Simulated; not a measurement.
```cif
data_Ge2Y
_chemical_formula_sum 'Y1 Ge2'
_space_group_name_H-M_alt 'P6/mmm'
_space_group_IT_number 191
_space_group_name_Hall '-P 6 2'
_cell_length_a 4.41101
_cell_length_b 4.41101
_cell_length_c 3.89890
_cell_angle_alpha 90.000
_cell_angle_beta 90.000
_cell_angle_gamma 120.000
loop_
_atom_site_label
_atom_site_type_symbol
_atom_site_symmetry_multiplicity
_atom_site_Wyckoff_symbol
_atom_site_fract_x
_atom_site_fract_y
_atom_site_fract_z
_atom_site_occupancy
Y1 Y 1 a 0.00000 0.00000 0.00000 1
Ge1 Ge 2 d 0.33333 0.66667 0.50000 1
```

Q: Do the factor-group analysis of the Γ-point phonons.

A: Point group 6/mmm, 3 atoms in the primitive cell, 9 modes. Γ = B1g + E2g + 2A2u + 2E1u. Acoustic: A2u + E1u. IR active: A2u + E1u. Raman active: E2g. Silent: B1g. (Labels as in phonopy's character tables, standard setting.)

Q: Can this crystal be polar, piezoelectric or chiral, and how many independent tensor components has it?

A: 
| Property | Result |
|---|---|
| Point group | 6/mmm |
| Centre of inversion | yes |
| Chiral (Sohncke) group | no |
| Spontaneous polarisation | forbidden |
| Dielectric tensor | 2 independent; non-zero ε11, ε22, ε33 |
| Piezoelectric tensor | all zero |
| Elastic tensor | 5 independent; non-zero C11, C12, C13, C22, C23, C33, C44, C55, C66 |

(Cartesian frame: a along x, b in the xy plane; Voigt indices.)

Cell and atoms are relaxed ones (PBE, not spin-polarised, no dispersion term). This is a model phase: the elements were set into a structure type, and it need not exist. By spglib and pymatgen, symprec 0.01 Å.
